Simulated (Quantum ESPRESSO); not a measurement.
# Energy and gap at +3 % biaxial strain: 1T-GeClI, 1 layer

How the rows were computed: Quantum ESPRESSO 7.5 driven by ASE, PBE, GBRV ultrasoft, ESM (bc1); atomic heights clamped; cell area 14.794 Å² at zero strain.

```
strain (%)  energy (meV a cell)  gap on the mesh (eV)
        −3                44.16                 2.627
      −1.5                10.46                 2.596
         0                 0.00                 2.567
      +1.5                10.36                 2.539
```

One more run was made and is withheld. What are energy and gap at +3 %, and how stiff is the sheet?

By hand: About zero, E'' = (10.46 + 10.36 − 2 × 0.00)/1.5² = 9.25 meV per %² and E' = (10.36 − 10.46)/3 = −0.03 meV per %. With E = A K ε², where K = (C11 + C22)/2 + C12 (C11 + C12 for a hexagonal sheet), K = 9.25 × 10/(2 × 14.794) × 16.02 = 50 N/m. The parabola gives E(+3 %) = 0.00 + 3 × (−0.03) + 4.5 × 9.25 = 41.5 meV. Continuing the last slope, the gap is 2 × 2.539 − 2.567 = 2.511 eV.

**Check.** E = 39.2 meV and the gap 2.511 eV. The parabola misses by +2.3 meV, too high, since bonds soften under tension. The gap's line misses by 0.000 eV.

Caveats: Clamped heights stiffen sheets with several planes. Semilocal gap, no spin-orbit coupling.

The run (Quantum ESPRESSO, whole script of 5 runs, PBE, GeICl, k-mesh 12×12×1, cutoff 40 Ry) took 5.4 min on 2 MPI ranks of Arm Neoverse V2, shared host.

[Logs are printed without paths, hosts, clocks, repeated set-up lines and the standing remarks that a program may print on its own settings, such as how far it seeks lower states.]
